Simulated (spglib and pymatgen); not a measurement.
YbH3 structure problem

A powder of YbH₃ is cubic.

Simulated powder pattern, Cu Kα, λ = 1.54184 Å (kinematic, ideal powder, no thermal factors, no anomalous dispersion; the 18 strongest lines at most, above 1 %, up to 2θ = 90°):

```tsv
2θ (°)	I/Imax (%)
29.70	100
34.43	52
49.48	40
58.78	46
61.67	13
72.58	6.4
80.33	19
82.87	18
```

Task: Assign Miller indices and find the cell.

Result: With 1/d² = (h² + k² + l²)/a², the values of sin²θ stand in the ratios 3 : 4 : 8 : 11 : 12 : 16 : 19 : 20. Centring F, a = b = c = 5.2099 Å, α = β = γ = 90.00°. Lines: 29.70° (111), 34.43° (200), 49.48° (220), 58.78° (311), 61.67° (222), 72.58° (400), 80.33° (331), 82.87° (420). The structure behind the pattern has space group Fm-3m (No. 225); the lines alone need not fix it.

Structure: Materials Project mp-634930, relaxed with DFT. By spglib and pymatgen, symprec 0.01 Å.
